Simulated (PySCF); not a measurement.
FH2Sb. Atoms are numbered in the order given.

```xyz
4

Sb     0.2731     0.0491     0.0000
H      0.4433    -1.1491     1.2165
H      0.4433    -1.1491    -1.2165
F     -1.6459    -0.0227     0.0000
```
Charge 0, spin multiplicity 1.

Geometry: PBE0-D3(BJ)/def2-TZVP. The def2 effective core potentials stand for the cores of Sb; spin–orbit coupling is left out.

These are HF/def2-TZVPD run with PySCF values and carry that method's errors.

Mulliken values depend strongly on the basis, most of all with diffuse functions as here. ESP charges are fitted to the potential on shells at 1.4 to 2.0 van der Waals radii. Atomic charges (e):

| atom | ESP fit | Mulliken |
|---|---|---|
| Sb1 | [?] | 0.56 |
| H2 | [?] | 0.01 |
| H3 | [?] | 0.01 |
| F4 | [?] | -0.59 |

Question: What belongs in the gaps? (An estimate is asked for; the answer gives what the named calculation found.)

Answer: 
- Sb1, ESP fit: 0.34
- H2, ESP fit: -0.02
- H3, ESP fit: -0.02
- F4, ESP fit: -0.31
